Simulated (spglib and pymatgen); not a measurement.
Cs2AgMoF6: one structure

```cif
data_Ag4Cs8F24Mo4
_chemical_formula_sum 'Cs8 Ag4 Mo4 F24'
_space_group_name_H-M_alt 'Fm-3m'
_space_group_IT_number 225
_space_group_name_Hall '-F 4 2 3'
_cell_length_a 9.17850
_cell_length_b 9.17850
_cell_length_c 9.17850
_cell_angle_alpha 90.000
_cell_angle_beta 90.000
_cell_angle_gamma 90.000
loop_
_atom_site_label
_atom_site_type_symbol
_atom_site_symmetry_multiplicity
_atom_site_Wyckoff_symbol
_atom_site_fract_x
_atom_site_fract_y
_atom_site_fract_z
_atom_site_occupancy
Cs1 Cs 8 c 0.25000 0.25000 0.25000 1
Ag1 Ag 4 b 0.50000 0.50000 0.50000 1
Mo1 Mo 4 a 0.00000 0.00000 0.00000 1
F1 F 24 e 0.00000 0.00000 0.22761 1
```

**Question.** Which lines does a powder of this crystal give with Cu Kα1 radiation (λ = 1.54056 Å)?

**Answer.** Simulated powder pattern, Cu Kα1, λ = 1.54056 Å (kinematic, ideal powder, no thermal factors, no anomalous dispersion; the 30 strongest lines at most, above 1 %, up to 2θ = 90°):

```
2θ (°)  d (Å)  I/Imax (%)    hkl
------  -----  ----------  -----
27.46   3.245         100  (220)
33.80   2.650         5.5  (222)
39.23   2.295          34  (400)
48.55   1.874          40  (422)
56.68   1.623          21  (440)
64.12   1.451          19  (620)
67.65   1.384         1.5  (622)
71.10   1.325         6.8  (444)
77.81   1.227          21  (642)
84.35   1.147         3.2  (800)
```

Coordinates from mp-1113226 of the Materials Project (computed, not measured). (spglib and pymatgen; tolerance 0.01 Å.)
